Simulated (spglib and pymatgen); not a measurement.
Space group I4/mmm (No. 139); a = 3.062 Å, b = 3.062 Å, c = 13.767 Å, α = 90.00°, β = 90.00°, γ = 90.00°

```csv
atom,site,symmetry,x,y,z
Hf,4e,4mm,0.0000,0.0000,0.3280
Cd,2a,4/mmm,0.0000,0.0000,0.0000
```

The cell is strained by -2 % along [100]; perpendicular directions and fractional coordinates are kept.

What space group results, and how do the sites split?

Orthorhombic, point group mmm (order 8, from 16), Pearson symbol oI6. (No energy is implied.) Sites in one of the equivalent settings:

Space group Immm (No. 71); a = 3.0012 Å, b = 3.0625 Å, c = 13.7665 Å, α = 90.00°, β = 90.00°, γ = 90.00°

| atom | site | symmetry | x | y | z |
|---|---|---|---|---|---|
| Hf | 4i | mm2 | 0.0000 | 0.0000 | 0.3280 |
| Cd | 2a | mmm | 0.0000 | 0.0000 | 0.0000 |

The structure is the DFT-relaxed one (GGA, GGA+U or r2SCAN) of Materials Project entry mp-1018156. (spglib and pymatgen; tolerance 0.01 Å.)
